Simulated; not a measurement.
Input (CCSD(T)/aug-cc-pV(D+d)Z):
A basis named .json is the Basis Set Exchange file of that set.

Input for the program:
```yaml
crystal:
  periodic: [false, false, false]
  atoms:
    - {symbol: C, position_ang: [-0.47305770, -1.24847786, -1.40775294]}
    - {symbol: Si, position_ang: [-0.03090194, -0.11688945, -0.12253044]}
    - {symbol: C, position_ang: [0.10500564, 1.68349646, -0.76114912]}
    - {symbol: C, position_ang: [-1.31870193, -0.09527679, 1.29479035]}
    - {symbol: C, position_ang: [1.62584830, -0.29084379, 0.87424138]}
    - {symbol: H, position_ang: [-0.79764248, -2.25768998, -1.15063703]}
    - {symbol: H, position_ang: [0.04464823, -1.20533609, -2.36696738]}
    - {symbol: H, position_ang: [0.43800357, 2.37909471, 0.01731403]}
    - {symbol: H, position_ang: [-0.85884959, 2.02636011, -1.14572135]}
    - {symbol: H, position_ang: [0.82499414, 1.73699806, -1.58468831]}
    - {symbol: H, position_ang: [-2.29110918, 0.23690200, 0.92256788]}
    - {symbol: H, position_ang: [-1.44931217, -1.10450909, 1.69957893]}
    - {symbol: H, position_ang: [-1.01924282, 0.55841822, 2.12168606]}
    - {symbol: H, position_ang: [1.66352677, -1.26653053, 1.37048071]}
    - {symbol: H, position_ang: [2.48049098, -0.24581944, 0.19072370]}
    - {symbol: H, position_ang: [1.76255385, 0.48517629, 1.64031086]}
basis:
  gaussian:
    orbitals: aug-cc-pV_D+d_Z.json
total_charge: -1
magnetization: {spin_polarized: false}
correlation: {method: ccsd_t, electrons: outside_noble_gas}
output: {forces: true}
```

Output:

```
Functional definition: HF
integrals: 1.40 GiB planned
2221 factors; integrals over basis functions are off by at most 1.2e-3 eV
1.31 GiB of device memory are held for the factors and their scratch space
mean field: 1.38 GiB planned
mean field evaluation 1: about -12153.0253 eV, gradient 4.1e1 eV
mean field evaluation 2: about -12153.0420 eV, gradient 4.1e1 eV
mean field evaluation 4: about -12157.9464 eV, gradient 4.6e0 eV
mean field evaluation 8: about -12158.0380 eV, gradient 1.6e-3 eV
mean field evaluation 16: about -12158.0158 eV, gradient 2.8e-1 eV
mean field evaluation 32: about -12151.5774 eV, gradient 4.1e-2 eV
mean field -12158.03799867 eV, -446.7996554370 hartree, gradient 2.0e-6 eV, S^2 0.000000; 0 other end points of the search recorded, 0 dependent functions left out
9 core orbitals not correlated
reference -12158.03799867 eV, -446.7996554370 hartree; 16, 16 occupied and 198, 198 virtual orbitals, 2221 factors
densities: 10.50 GiB planned
second order -20.19993706 eV of doubles, -0.00000000 eV of singles
coupled cluster: 8.03 GiB planned
cycle   1  -21.46269125 eV  change    -1.3e0 eV  update   1.0e-1
cycle   2  -21.98299106 eV  change   -5.2e-1 eV  update   3.1e-2
cycle   3  -22.10112986 eV  change   -1.2e-1 eV  update   1.9e-2
cycle   4  -22.11025012 eV  change   -9.1e-3 eV  update   5.9e-3
cycle   5  -22.10711818 eV  change    3.1e-3 eV  update   4.4e-3
cycle   6  -22.10642841 eV  change    6.9e-4 eV  update   2.3e-3
cycle   7  -22.10650107 eV  change   -7.3e-5 eV  update   1.2e-3
cycle   8  -22.10642120 eV  change    8.0e-5 eV  update   6.0e-4
cycle   9  -22.10641750 eV  change    3.7e-6 eV  update   2.4e-4
cycle  10  -22.10652727 eV  change   -1.1e-4 eV  update   1.1e-4
cycle  11  -22.10648065 eV  change    4.7e-5 eV  update   6.5e-5
cycle  12  -22.10644624 eV  change    3.4e-5 eV  update   3.7e-5
cycle  13  -22.10644926 eV  change   -3.0e-6 eV  update   2.3e-5
cycle  14  -22.10643996 eV  change    9.3e-6 eV  update   1.2e-5
cycle  15  -22.10644387 eV  change   -3.9e-6 eV  update   5.7e-6
cycle  16  -22.10644640 eV  change   -2.5e-6 eV  update   3.2e-6
cycle  17  -22.10644621 eV  change    1.9e-7 eV  update   1.5e-6
perturbative correction -0.79926811 eV, -0.0293725612 hartree
the calculation of the forces begins
1.31 GiB of device memory are held for the factors and their scratch space
Total energy: -12180.94371299 eV, -447.6414249121 hartree
Atom 0 at    -0.473058    -1.248478    -1.407753 Å, force    -0.214029    -0.025402    -0.170190 eV/Å
Atom 1 at    -0.030902    -0.116889    -0.122530 Å, force     0.163322     0.388604     0.449313 eV/Å
Atom 2 at     0.105006     1.683496    -0.761149 Å, force    -0.023361    -0.354023     0.129495 eV/Å
Atom 3 at    -1.318702    -0.095277     1.294790 Å, force     0.257581    -0.003015    -0.276206 eV/Å
Atom 4 at     1.625848    -0.290844     0.874241 Å, force    -0.336985     0.053820    -0.186792 eV/Å
Atom 5 at    -0.797642    -2.257690    -1.150637 Å, force    -0.198247    -0.511632     0.117640 eV/Å
Atom 6 at     0.044648    -1.205336    -2.366967 Å, force     0.235367     0.030123    -0.508530 eV/Å
Atom 7 at     0.438004     2.379095     0.017314 Å, force     0.151879     0.312741     0.363195 eV/Å
Atom 8 at    -0.858850     2.026360    -1.145721 Å, force    -0.451692     0.173593    -0.186836 eV/Å
Atom 9 at     0.824994     1.736998    -1.584688 Å, force     0.335434     0.035048    -0.389392 eV/Å
Atom 10 at    -2.291109     0.236902     0.922568 Å, force    -0.466758     0.154770    -0.165081 eV/Å
Atom 11 at    -1.449312    -1.104509     1.699579 Å, force    -0.069846    -0.471307     0.195863 eV/Å
Atom 12 at    -1.019243     0.558418     2.121686 Å, force     0.144073     0.302987     0.374468 eV/Å
Atom 13 at     1.663527    -1.266531     1.370481 Å, force     0.024615    -0.460328     0.238537 eV/Å
Atom 14 at     2.480491    -0.245819     0.190724 Å, force     0.409857     0.020991    -0.317781 eV/Å
Atom 15 at     1.762554     0.485176     1.640311 Å, force     0.038791     0.353029     0.332298 eV/Å
Dipole moment:     0.279066     0.590865     0.704458 e Å
```

It need not be the lowest isomer of its formula. Whether it binds its extra electron was not tested at this geometry.
